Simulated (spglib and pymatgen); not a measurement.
Simulated powder pattern, Co Kα, λ = 1.79026 Å (kinematic, ideal powder, no thermal factors, no anomalous dispersion; the 14 strongest lines at most, above 1 %, up to 2θ = 90°):

```
2θ (°)  I/Imax (%)
------  ----------
19.15           11
27.21           65
33.48          100
38.85           82
43.66          7.2
48.08           28
56.12           55
59.86          4.0
63.46           12
66.95           39
70.35           18
76.96           15
83.40          8.7
89.75          8.1
```

Problem. Pick the candidate that matches the pattern.
(A) Ca3(PO4)2, R-3m, hexagonal axes (No. 166), a = b = 5.2274 Å, c = 18.6020 Å, α = β = 90.00°, γ = 120.00°
(B) Ca3SbP, Pm-3m (No. 221), a = b = c = 5.3824 Å, α = β = γ = 90.00°
(C) Ca(GaP)2, P6₃/mmc (No. 194), a = b = 3.8409 Å, c = 16.4000 Å, α = β = 90.00°, γ = 120.00°
(D) Ca(ZnSb)2, P-3m1 (No. 164), a = b = 4.4494 Å, c = 7.4642 Å, α = β = 90.00°, γ = 120.00°

Solution. B, Ca3SbP, Pm-3m (No. 221), a = b = c = 5.3824 Å, α = β = γ = 90.00°

Other candidates: Ca(ZnSb)2, DFT-relaxed, Materials Project mp-7429; Ca3(PO4)2, DFT-relaxed, Materials Project mp-3487; Ca(GaP)2, DFT-relaxed, Materials Project mp-1078849.

Structure: Materials Project mp-1013550, relaxed with DFT. Analysis: spglib and pymatgen, 0.01 Å.
